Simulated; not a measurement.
# Phonons of ZrZn in the Bh ordering, part 2 of 3

Question: is the lattice of ZrZn in the Bh ordering stable, and if so, what are its coupling constant and resistivity?

DFT LDA, scalar-relativistic, plane waves, PAW.

So far. Step 2 (Relaxation): The largest force is now zero by symmetry and the largest stress component 0.0023 GPa.

The structure was built from a prototype and need not be the compound's stable phase.

## 3. Relaxing cell and atoms

The relaxation is repeated from the new cell as a check.

The input, input.yaml:

```yaml
crystal:
  lattice:
    - [2.8858165968, 0.0, 0.0]
    - [-1.4429082984, 2.4991904835, 0.0]
    - [0.0, 0.0, 4.8745124026]
  atoms:
    - { symbol: Zn, position: [0.3333333333, 0.6666666667, 0.25] }
    - { symbol: Zr, position: [0.6666666667, 0.3333333333, 0.75] }
kpoints:
  mp_grid: { grid: [12, 12, 6] }
hamiltonian:
  xc: lda
scf:
  occupations: { method: gaussian, width: 0.1 }
output:
  forces: true
  stress: true
  eigenvalues: true
  write_density: true
  write_potential: true
  elf: true
  volumetric_format: npy
relax:
  adjacent_minimum: "off"
  f_tol: 0.005
  max_steps: 80
  cell: { stress_tol: 0.05 }
```

On the command line:

```bash
$ dft run input.yaml --threads 4 --pin off --max-ram 8192MiB --backend cpu --events-out ev --progress --plain --runs-dir out
```

Numbers of over 12 decimals in the logs are rounded to 6 here.

Output:

```text
[the first part of the log is left out]
  E_xc         = -298.232068
  E_vxc        = -246.967110  (∫ρ·V_xc dr)
  E_paw        = -4601.680366  (= ΣΔE_a)
  E_vpaw       = -475.105708  (= ΣTr[D̂ρ^β])
  E_aug_tail   = -0.000339  (compensation charges beyond the density's cutoff)
  E_ewald      = -2302.932482
  E_core_change = 1.927542  (= ΣΔE_core)
  E_smearing   = -0.003553  (= −TS)
  E_closure    = -0.000000  (closes the sum)
  Σ components = -7323.822900   (vs F -7323.822900, Δ=0.00e0)
[...]
--- Stress (GPa, compression-positive) ---
       -0.001733       0.000000      -0.000000
        0.000000      -0.001733      -0.000000
       -0.000000      -0.000000       0.002358
  P = ⅓ Tr σ = -0.0004 GPa (-0.004 kbar)
--- Band table (eV; the first three rows and the last of 76) ---
[...]
--- Relaxed structure (1 steps of the walk, 1 accepted, 1 SCFs on fresh bases) ---
[...]
cell:  # Å, volume = 35.1560 Å³
    - [2.885817, 0.0, 0.0]
    - [-1.442908, 2.499190, 0.0]
    - [0.0, 0.0, 4.8745124026]
  atoms:
    - { symbol: Zn, position: [0.333333, 0.666667, 0.250000] }
    - { symbol: Zr, position: [0.666667, 0.333333, 0.750000] }
```

The job ended after 2.8 s (4 threads of Arm Neoverse V2, shared host; peak memory 0.39 GiB; 10 s of CPU time).

Little changed from the start: no atom moved by 0.005 Å and no cell edge by 0.1 %.

Numbers from this step:

```
pressure : -3.69e-4 GPa
```

ELF in the ac plane at fractional y = 0.333, with atoms of Zr within 0.2 Å of it. It is the smooth field of the valence electrons, not physical close to the nuclei.

Values, 23 rows by 15 columns, each cell a mean:
```
0.18 0.27 0.35 0.35 0.27 0.18 0.14 0.15 0.23 0.32 0.35 0.32 0.23 0.15 0.14
0.15 0.20 0.28 0.28 0.20 0.15 0.20 0.36 0.56 0.68 0.72 0.68 0.56 0.36 0.20
0.20 0.18 0.23 0.23 0.18 0.20 0.38 0.64 0.77 0.80 0.80 0.80 0.77 0.64 0.38
0.30 0.19 0.21 0.21 0.19 0.30 0.58 0.77 0.77 0.68 0.60 0.68 0.78 0.77 0.58
0.39 0.21 0.20 0.20 0.21 0.39 0.69 0.79 0.68 0.36 0.19 0.36 0.68 0.79 0.69
0.42 0.21 0.20 0.20 0.21 0.42 0.71 0.79 0.64 0.24 0.06 0.24 0.64 0.79 0.71
0.36 0.20 0.20 0.20 0.20 0.36 0.66 0.79 0.73 0.50 0.36 0.50 0.73 0.79 0.66
0.25 0.18 0.21 0.21 0.18 0.25 0.51 0.73 0.79 0.76 0.72 0.76 0.79 0.73 0.50
0.17 0.18 0.25 0.25 0.18 0.17 0.29 0.53 0.71 0.78 0.80 0.78 0.71 0.53 0.29
0.16 0.23 0.31 0.31 0.23 0.16 0.16 0.25 0.41 0.53 0.58 0.53 0.41 0.25 0.16
0.22 0.31 0.38 0.38 0.31 0.22 0.15 0.13 0.16 0.20 0.22 0.20 0.16 0.13 0.15
0.32 0.38 0.40 0.40 0.38 0.32 0.24 0.17 0.14 0.13 0.13 0.13 0.14 0.17 0.24
0.33 0.33 0.32 0.32 0.33 0.33 0.32 0.27 0.23 0.20 0.19 0.20 0.23 0.27 0.32
0.27 0.25 0.24 0.24 0.25 0.27 0.30 0.31 0.30 0.29 0.29 0.29 0.30 0.31 0.30
0.23 0.22 0.22 0.22 0.22 0.23 0.25 0.28 0.31 0.32 0.32 0.32 0.31 0.28 0.25
0.21 0.21 0.21 0.21 0.21 0.21 0.22 0.25 0.29 0.32 0.32 0.32 0.29 0.25 0.22
0.21 0.21 0.20 0.20 0.21 0.21 0.21 0.23 0.28 0.31 0.32 0.31 0.28 0.23 0.21
0.21 0.21 0.20 0.20 0.21 0.21 0.21 0.24 0.28 0.31 0.32 0.31 0.28 0.24 0.21
0.22 0.21 0.21 0.21 0.21 0.21 0.23 0.26 0.30 0.32 0.32 0.32 0.30 0.26 0.23
0.24 0.23 0.22 0.22 0.23 0.24 0.27 0.30 0.31 0.31 0.31 0.31 0.31 0.30 0.27
0.30 0.28 0.27 0.27 0.28 0.30 0.31 0.31 0.28 0.26 0.25 0.26 0.28 0.31 0.31
0.34 0.36 0.36 0.36 0.36 0.34 0.29 0.23 0.19 0.16 0.15 0.16 0.19 0.23 0.29
0.28 0.36 0.41 0.41 0.36 0.28 0.19 0.14 0.13 0.12 0.13 0.12 0.13 0.14 0.20
```
Columns run along a (2.9 Å), rows up along c (4.9 Å). Atoms in or near the plane, at fractional coordinates: Zr at (0.67, 0.75).

Valence density in the ac plane at fractional y = 0.333, with atoms of Zr within 0.2 Å of it. It is the smooth field of the valence electrons, not physical close to the nuclei.

Values in e/Å³, 23 rows by 15 columns, each cell a mean:
```
0.2 0.2 0.2 0.2 0.2 0.2 0.2 0.3 0.4 0.5 0.6 0.5 0.4 0.3 0.2
0.2 0.2 0.2 0.2 0.2 0.2 0.4 0.6 1.0 1.4 1.6 1.4 1.0 0.6 0.4
0.4 0.2 0.2 0.2 0.2 0.4 0.7 1.4 2.2 2.9 3.2 2.9 2.2 1.4 0.7
0.5 0.3 0.2 0.2 0.3 0.5 1.2 2.3 3.5 4.0 4.0 4.0 3.5 2.3 1.2
0.7 0.4 0.3 0.3 0.4 0.7 1.6 3.0 4.0 3.8 3.4 3.8 4.0 3.0 1.6
0.7 0.4 0.3 0.3 0.4 0.7 1.7 3.2 4.1 3.6 3.0 3.6 4.1 3.2 1.7
0.6 0.3 0.3 0.3 0.3 0.6 1.4 2.8 3.9 4.0 3.8 4.0 3.9 2.8 1.4
0.5 0.3 0.2 0.2 0.3 0.5 1.0 1.9 3.0 3.7 3.8 3.7 3.0 1.9 1.0
0.3 0.2 0.2 0.2 0.2 0.3 0.5 1.0 1.7 2.3 2.5 2.3 1.7 1.0 0.5
0.2 0.2 0.2 0.2 0.2 0.2 0.3 0.5 0.7 1.0 1.1 1.0 0.7 0.5 0.3
0.2 0.2 0.2 0.2 0.2 0.2 0.2 0.2 0.3 0.4 0.4 0.4 0.3 0.2 0.2
0.2 0.2 0.2 0.2 0.2 0.2 0.2 0.2 0.2 0.2 0.2 0.2 0.2 0.2 0.2
0.2 0.2 0.2 0.2 0.2 0.2 0.2 0.2 0.2 0.1 0.1 0.1 0.2 0.2 0.2
0.2 0.3 0.3 0.3 0.3 0.2 0.2 0.2 0.2 0.1 0.1 0.1 0.2 0.2 0.2
0.3 0.3 0.4 0.4 0.3 0.3 0.2 0.2 0.2 0.1 0.1 0.1 0.2 0.2 0.2
0.3 0.4 0.5 0.5 0.4 0.3 0.2 0.2 0.2 0.1 0.1 0.1 0.2 0.2 0.2
0.4 0.5 0.6 0.6 0.5 0.4 0.2 0.2 0.2 0.2 0.1 0.2 0.2 0.2 0.3
0.4 0.5 0.6 0.6 0.5 0.4 0.2 0.2 0.2 0.2 0.1 0.2 0.2 0.2 0.3
0.3 0.4 0.4 0.4 0.4 0.3 0.2 0.2 0.2 0.1 0.1 0.1 0.2 0.2 0.2
0.2 0.3 0.3 0.3 0.3 0.2 0.2 0.2 0.2 0.1 0.1 0.1 0.2 0.2 0.2
0.2 0.2 0.2 0.2 0.2 0.2 0.2 0.2 0.2 0.1 0.1 0.1 0.2 0.2 0.2
0.2 0.2 0.2 0.2 0.2 0.2 0.2 0.2 0.2 0.2 0.2 0.2 0.2 0.2 0.2
0.2 0.2 0.2 0.2 0.2 0.2 0.2 0.2 0.2 0.2 0.2 0.2 0.2 0.2 0.2
```
Columns run along a (2.9 Å), rows up along c (4.9 Å). Atoms in or near the plane, at fractional coordinates: Zr at (0.67, 0.75).

Electrostatic potential energy in the ac plane at fractional y = 0.333, with atoms of Zr within 0.2 Å of it. With pseudopotentials it is smooth inside the atoms' cores, unlike the true potential.

Ten even steps from '_' (-61 eV) to '@' (16 eV):
```
@@@@@@@@@@@@@@%%%%%%%%%%%%%%@@
@@@@@@@@@@@@%%%%##******##%%%%
%%@@@@@@@@%%##**==------==**##
%%@@@@@@@@%%**==::______::==**
##%%@@@@%%##++--__________--++
##%%@@@@%%##++::__________::++
##%%@@@@%%##++::__________::++
%%%%@@@@%%%%**--..______..--**
%%@@@@@@@@%%##++--::..::--++##
@@@@@@@@@@@@%%##**++==++**##%%
@@@@@@@@@@@@@@%%##########%%@@
@@@@@@@@@@@@@@@@%%%%%%%%%%@@@@
@@@@@@@@@@@@@@@@@@@@@@@@@@@@@@
@@@@@@@@@@@@@@@@@@@@@@@@@@@@@@
@@@@@@@@@@@@@@@@@@@@@@@@@@@@@@
@@@@@@@@@@@@@@@@@@@@@@@@@@@@@@
@@%%%%%%%%@@@@@@@@@@@@@@@@@@@@
%%%%####%%%%@@@@@@@@@@@@@@@@@@
%%########%%@@@@@@@@@@@@@@@@@@
@@%%####%%%%@@@@@@@@@@@@@@@@@@
@@%%%%%%%%@@@@@@@@@@@@@@@@@@@@
@@@@@@@@@@@@@@@@@@@@@@@@@@@@@@
@@@@@@@@@@@@@@@@@@@@@@@@@@@@@@
@@@@@@@@@@@@@@@@@@@@@@@@@@@@@@
@@@@@@@@@@@@@@@@@@@@@@@@@@@@@@
```
Columns run along a (2.9 Å; values clipped at the 3rd and 97th percentile), rows up along c (4.9 Å). Atoms in or near the plane, at fractional coordinates: Zr at (0.67, 0.75).

The largest force is now zero by symmetry and the largest stress component 0.0024 GPa.

## 4. Tight relaxation

No force is left; the cell is relaxed once more with another smearing and tight thresholds.

input.yaml, the sections that differ from step 3:

```yaml
scf:
  occupations: { method: methfessel_paxton, width: 0.2 }
output:
  forces: true
  stress: true
  eigenvalues: true
relax:
  adjacent_minimum: "off"
  f_tol: 0.001
  max_steps: 60
  cell: { stress_tol: 0.01 }
# crystal, kpoints, hamiltonian: as in step 3
```

Output:

```text
[the first part of the log is left out]
  E_xc         = -298.241219
  E_vxc        = -246.979643  (∫ρ·V_xc dr)
  E_paw        = -4601.686734  (= ΣΔE_a)
  E_vpaw       = -475.115036  (= ΣTr[D̂ρ^β])
  E_aug_tail   = -0.000339  (compensation charges beyond the density's cutoff)
  E_ewald      = -2303.328161
  E_core_change = 1.927542  (= ΣΔE_core)
  E_smearing   = 0.004398  (= −TS)
  E_closure    = 0.000000  (closes the sum)
  Σ components = -7323.820265   (vs F -7323.820265, Δ=0.00e0)
[...]
--- Stress (GPa, compression-positive) ---
       -0.001393       0.000000      -0.000000
        0.000000      -0.001393      -0.000000
       -0.000000      -0.000000      -0.009042
  P = ⅓ Tr σ = -0.0039 GPa (-0.039 kbar)
--- Band table (eV; the first three rows and the last of 76) ---
[...]
--- Relaxed structure (3 steps of the walk, 3 accepted, 1 SCFs on fresh bases) ---
[...]
cell:  # Å, volume = 35.1372 Å³
    - [2.884686, -1.2555981057073045e-19, 0]
    - [-1.442343, 2.498211, 0]
    - [0, 0, 4.875730]
  atoms:
    - { symbol: Zn, position: [0.333333, 0.666667, 0.250000] }
    - { symbol: Zr, position: [0.666667, 0.333333, 0.750000] }
```

The job ended after 6.5 s (4 threads; peak memory 0.39 GiB; 19 s of CPU time).

Little changed from the start: no atom moved by 0.005 Å and no cell edge by 0.1 %.

Numbers from this step:

* pressure: -0.003942 GPa
* volume per atom: 17.57 Å³

The largest force is now zero by symmetry and the largest stress component 0.0090 GPa, small enough for phonons.

## 5. Lattice stability: q 2×2×1, k 6×6×3

Couplings are defined for a stable lattice alone, so phonons come first.

The input, input.yaml:

```yaml
crystal:
  lattice:
    - [2.8846856546, 0.0, 0.0]
    - [-1.4423428273, 2.4982110588, 0.0]
    - [0.0, 0.0, 4.8757304589]
  atoms:
    - { symbol: Zn, position: [0.3333333333, 0.6666666667, 0.25] }
    - { symbol: Zr, position: [0.6666666667, 0.3333333333, 0.75] }
kpoints:
  mp_grid: { grid: [6, 6, 3] }
hamiltonian:
  xc: lda
scf:
  occupations: { method: methfessel_paxton, width: 0.2 }
output:
  eigenvalues: true
phonons:
  method: dfpt
  qmesh: [2, 2, 1]
  temperatures: { t_max: 1000, t_step: 50 }
  qpath:
    path:
      - [[0.0, 0.0, 0.0], [0.5, 0.0, 0.0], [0.33333333, 0.33333333, 0.0], [0.0, 0.0, 0.0], [0.0, 0.0, 0.5], [0.5, 0.0, 0.5], [0.33333333, 0.33333333, 0.5], [0.0, 0.0, 0.5]]
      - [[0.5, 0.0, 0.5], [0.5, 0.0, 0.0]]
      - [[0.33333333, 0.33333333, 0.5], [0.33333333, 0.33333333, 0.0]]
    npoints: 10
```

Output:

```text
[...]
Crystal: 2 atoms, lattice volume = 35.137 Å³
Basis set: ecut = 420 eV, 701 PW (Γ), exchange–correlation on 40×40×72 points (8 copies of the dense FFT grid, shifted against one another)
Bands: 16, of which v1, the nominal top of the filled ones, is band 12 counted from 1 (11 counted from 0)
Symmetry: 12 space group operations
k-points: 14 of 108 (time reversal used)
[...]
SCF iter   1: F=—  HF=-7323.811329 eV  |F-HF|=—  |Δ(HF+E_count)|=         —  Δρ=7.83e-3  dr2=3.33e-2  ethr=1.77e-3  ⟨swp⟩=5.0  Hψ=1069  notcnv=0
[...]
SCF iter  10: F=-7323.802608 eV  HF=-7323.802608 eV  |F-HF|=0.00e0  |Δ(HF+E_count)|=  5.46e-12  S|Δr|=    0.00e0  Δρ=2.25e-8  dr2=1.09e-13  ethr=1.00e-12  ⟨swp⟩=5.0  Hψ=934  notcnv=0
SCF 1 converged in 10 iterations: F = -7323.802608 eV  dr2 = 1.09e-13
[...]
phonons: the bands overlap, so this run is a metal and interpolates without the dipole-dipole term. If the crystal is really an insulator or semiconductor, its LO-TO splitting is missing
NSCF: frozen V_eff on 14 k-points
[...]
DFPT response loops at q = (0, 0, 0) (fractional): preconditioner auto → Kerker (q_TF=auto, 2.560 Å⁻¹) (partly filled bands, converged f_vac=0.000); β = 1.00, the filter's whole step (`scf.mixing.beta` (0.50) is not read by the response loops under this deck's `scf.mixing.preconditioner`; to damp them name `kerker` or `kerker_dos`, under which they read `scf.mixing.beta`, and type it under 1.00, their step now; both keys bind the ground state too); Broyden in place of MSR1
[...]
SCF converged after 10 iterations
Stability not checked: this state was not tested for a lower state beside it, because cold or Methfessel-Paxton smearing, or corrected tetrahedra, fill the levels in a way that the test cannot read (fill_not_monotonic; see scf.lower_state_search)
Free energy (F): -7323.802608 eV
[...]
Internal energy: -7323.801757 eV  (E = F + TS)
E sigma→0 (E₀):  -7323.802395 eV
Entropy (-TS):   -0.000851 eV (-0.426 meV/atom)
Fermi energy:    13.319502 eV
[...]
--- Band table (eV; the first three rows and the last of 14) ---
  k-point 0: bands = [... 8 lower, 6.7650, 6.7650, 10.9495, 13.0838, 15.0589, 15.0589, 18.5106, 18.5106]
  k-point 1: bands = [... 8 lower, 6.7654, 6.7654, 9.5928, 12.6361, 15.1048, 15.1048, 18.4389, 18.4389]
  k-point 2: bands = [... 8 lower, 6.6447, 6.7384, 11.8927, 12.7348, 14.1778, 16.0836, 18.1464, 18.6442]
  k-point 13: bands = [... 8 lower, 6.5820, 11.7597, 12.3626, 13.5105, 14.1906, 14.3136, 17.6830, 18.2310]
--- Phonons (Γ-DFPT): 4 representative perturbations + reference (Σ response iterations 12) ---
  ASR residual: 3.682e-5 → 0.000e0 eV/Å²; symmetrization residual: 7.044e-6 eV/Å²
  ASR residual per site (eV/Å²): 3.68e-5 1.91e-5
  Γ frequencies (cm⁻¹): 0.00 0.00 0.00 105.41 105.41 208.52
--- Phonons (arbitrary-q DFPT): 2 irreducible q on the 2×2×1 mesh ---
  q = [0.0000, 0.0000, 0.0000] (star 1, of the zone-centre solve; hermiticity 2.31e-6, symmetrization 3.79e-13): 0.00 0.00 0.00 105.41 105.41 208.52
  q = [0.0000, -0.5000, 0.0000] (star 3, 6 solved perturbations on 26 of 108 k-point pairs; hermiticity 3.06e-4, symmetrization 1.68e-4): -129.73 44.31 84.23 104.51 133.34 184.26
  sum rule: each row above includes the acoustic sum rule's correction from the zone centre's row sums; it moved no ω² by more than (0.39 cm⁻¹)²
  mesh force constants: q→R imaginary residual 8.50e-18; ASR residual 3.682e-5 → 0.000e0 eV/Å²; symmetrization residual 5.329e-15 eV/Å²
  interpolated dispersion: 93 rows × 6 modes
  density of states and harmonic sums: on the 26×26×13 q-mesh, interpolated from the force constants of a 2×2×1 supercell (no non-analytic term)
  largest difference from the sums on the solved wave vectors: F 6.92e-2 eV, S 8.89e-5 and C_V 2.10e-5 eV/K
  zero-point energy: 0.032152 eV/cell   skipped modes (ω ≤ 0): 611, of them read as no rigid motion or as one in doubt: 608 (1.272e0 modes/cell left out, lowest -129.73 cm⁻¹)   left out of the sums: 2.12e-1 of the cell's modes: C_V's classical limit lies that fraction below 3 k_B per atom; for a crystal, a wire or a layer, F and S can be off by more, and a phonons.interpolated_qmesh denser along its periods is the remedy for the sampling
```

The job ended after 4.6 s (4 threads; peak memory 0.41 GiB; 15 s of CPU time).

Numbers from this step:

```
share of imaginary modes in the plain interpolation between solved wavevectors : 0.2153
highest frequency, solved or plainly interpolated                              : 208.5 cm⁻¹
```

Solved on the 2×2×1 mesh alone; all other wavevectors are interpolated, and an axis with one point has no dispersion of its own. Phonon branches along the path, in cm⁻¹:

```csv
point,branch 1,branch 2,branch 3,branch 4,branch 5,branch 6
Γ,0,0,0,105,105,208
halfway,-88,26,86,92,106,201
M,-130,44,84,104,133,184
halfway,-119,-37,87,100,142,179
K,-94,-88,90,96,158,166
halfway,-93,-19,92,98,104,198
Γ,0,0,0,105,105,208
halfway,40,40,78,98,98,193
A,68,68,80,80,135,159
halfway,-71,58,76,93,150,159
L,-122,46,71,104,158,163
halfway,-113,-35,78,100,158,165
H,-88,-88,90,90,158,166
halfway,-80,45,77,94,153,159
A,68,68,80,80,135,159
jump to L,-122,46,71,104,158,163
halfway,-126,45,78,104,142,178
M,-130,44,84,104,133,184
jump to H,-88,-88,90,90,158,166
halfway,-91,-88,90,93,158,166
K,-94,-88,90,96,158,166
```

The phonon branches as a text plot (rows in cm⁻¹):

```
    201 |*****            *******
    187 |     *****     **       *                         **
    173 |          *****                       *         **  ****
    159 |           **            ************************   ****
    145 |          *  **             **              **   *
    131 |       ***     *         ***                  **  **
    117 |     **         *
    103 |************ ***********      *******   ***     ****
     89 |   ****************     ** ***       ****  ***    ******
     75 |   *              *       ***********    *********
     61 |                   *   * ******             ***
     46 |  *   ***               *  *   ****        * *  ****
     32 | *  **   *            **           *
     18 |* **                * *     *             *
      4 |**                 ***
    -10 |                  *
    -24 |*                *  *
    -38 | *        *     *                        *
    -52 |  *            *             *      *   *   *
    -66 |   *          *    *                 *
    -80 |           * *    *                    *   *
    -94 |            *    *            *      *** **         ****
   -109 |    **     * ****              **   *   *
   -123 |      *****                      ***            ****
         Γ      M    K        Γ   A       L    H       A|L M|H  K
```

Lowest modes at the softest wavevector of the mesh. The modes at q = (0.000, 0.500, 0.000) (shares of kinetic energy by element, %) (negative means imaginary):

```csv
mode,frequency (cm⁻¹),Zn %,Zr %
1,-129.7,9,91
2,44.3,1,99
3,84.2,91,9
4,104.5,99,1
5,133.3,55,45
6,184.3,45,55
```

Displacements in mode 1 (-129.7 cm⁻¹), the largest set to 1, in the home cell:
```
Zn1 0.36 0.00 0.00
Zr2 1.00 0.00 0.00
```

Displacements in mode 4 (104.5 cm⁻¹), the largest set to 1, in the home cell:
```
Zn1  0.00 -1.00  0.00
Zr2  0.00  0.10  0.00
```

Among the solved wavevectors the lowest mode, translations apart, is -130 cm⁻¹, imaginary.

(Continued in part 3 of 3.)

[Logs are printed without paths, hosts, clocks, repeated set-up lines and the standing remarks that a program may print on its own settings, such as how far it seeks lower states.]

[Hosts, paths, dates, database ids (printed as entryN), source tags and the programs' standing remarks are cut or masked in the printed files.]
